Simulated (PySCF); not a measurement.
Gas-phase reaction: SnCl₂ + 2 ClF ⇌ SnCl₄ + 2 F

Computed with PySCF and rigid-rotor harmonic-oscillator thermochemistry at 1 bar. † marks an energy on the PBE0/def2-TZVP geometry and frequencies. Open shells (unrestricted): F (multiplicity 2, electronic degeneracy 6); the rest are closed-shell singlets. Spin-orbit splitting is ignored; it lowers the true energy and changes the entropy of F. B3LYP is the form with VWN-RPA correlation. Sn: scalar-relativistic def2 core potential, no spin-orbit coupling. The harmonic model lacks anharmonicity and excited electronic states, which grow with temperature; levels with a mode under 35 cm⁻¹ are left out. Soft modes under 120 cm⁻¹ make the harmonic entropy rough for SnCl₂, SnCl₄.

ΔH° and ΔS° at 298 K: B3LYP/def2-TZVP† 29 kJ, -52 J/K; M06-2X/def2-TZVP† -40 kJ, -52 J/K; PBE/def2-TZVP† 79 kJ, -52 J/K.

With the heat capacities included, give log10 K (1 bar) at 500, 800, 1200, 1800, 2000 K from B3LYP/def2-TZVP†, M06-2X/def2-TZVP†, PBE/def2-TZVP†.


| T (K) | B3LYP/def2-TZVP† | M06-2X/def2-TZVP† | PBE/def2-TZVP† |
|---|---|---|---|
| 500 | -5.6 | 1.6 | -10.8 |
| 800 | -4.2 | 0.3 | -7.5 |
| 1200 | -3.3 | -0.3 | -5.5 |
| 1800 | -2.6 | -0.6 | -4.0 |
| 2000 | -2.4 | -0.6 | -3.7 |
